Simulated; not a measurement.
MD summary: Si$_{15}$As near 1800 K

System: composition Si15As, cell Si60As4, brought to this temperature after a much hotter stage [in the run: it was liquid; mean temperature 1884 K (target 1800 K); density 2.56 g/cm³, volume +6 % from the start cell's; mean pressure -0.5 GPa against a target of 0].

These are PBE (plane waves, norm-conserving potentials) values and carry that method's errors.

```yaml
number_of_atoms: 64
time_step: 2.0 fs; target pressure 0 GPa
sampled_time: 6.0 ps (NVE); in preparation the cell's shape was held
plane_wave_cutoff: 370 eV
k-points: one point, (1/4, 1/4, 1/4)
Fermi-Dirac width: 0.155 eV
spin: not polarised; no spin-orbit coupling
```

* **mean temperature**: 1884 ± 15 K
* **mean pressure**: -0.47 ± 0.06 GPa
* **volume per atom**: 20.2 Å³
* **density**: 2.56 g/cm³
* **first peak of g(As-As)**: 3.57 Å, height 1.6
* **first peak of g(As-Si)**: 2.48 Å, height 1.8
* **first minimum of g(As-Si)**: near 3.0 Å
* **first peak of g(Si-Si)**: 2.44 Å, height 2.2
* **first minimum of g(Si-Si)**: near 3.2 Å
* **coordination of As (bonds up to As-Si 2.98 Å)**: 3.9 (4-fold 42 %, 3-fold 27 %, 5-fold 18 %)
* **coordination of Si (bonds up to As-Si 2.98, Si-Si 3.22 Å)**: 6.2 (6-fold 31 %, 7-fold 25 %, 5-fold 21 %)
* **Si-Si-Si angle**: mean 99°, spread 32°, most frequent near 94°
* **As-Si-Si angle**: mean 102°, spread 30°, most frequent near 92°
* **Si-As-Si angle**: mean 101°, spread 30°, most frequent near 94°
* **state**: all species diffuse (liquid)
* **diffusion coefficient of Si (no finite-size correction)**: 20 × 10⁻⁵ cm²/s (± 4)
* **mean vibrational (phonon) frequency**: 4.9 THz

The cell was prepared with CHGNet: 80 FIRE steps from the random lattice; melt: 1200 steps of 1.5 fs, 2839 K, NVT (Langevin); cool: 300 steps of 1.5 fs, 2839 to 1920 K, NVT (Langevin); cool: 600 steps of 2.0 fs, 1920 to 1800 K, Langevin with a Berendsen-type barostat every 10 steps; settle: 1200 steps of 2.0 fs, 1800 K, Langevin with a Berendsen-type barostat every 10 steps; hold: 300 steps, 1800 K, NVT (Langevin) at the mean cell. DFT then ran 330 Langevin steps, with the cell rescaled towards the target pressure between stages. The solute's share, one atom in sixteen, is far above doping levels in devices. The cell wasn't fully relaxed to the target pressure: the run's mean is -0.5 GPa. On the run's last frame a denser k-mesh moved the forces by 0.098 eV/Å rms, the static pressure by 0.05 GPa and the free energy by 9 meV/atom, which is about how far such values are converged. Warnings of the run: stress scf threshold loose, symmetry auto disabled.

Averages come from a short run of a small periodic cell.

The run took around 15 core-hours (rough).
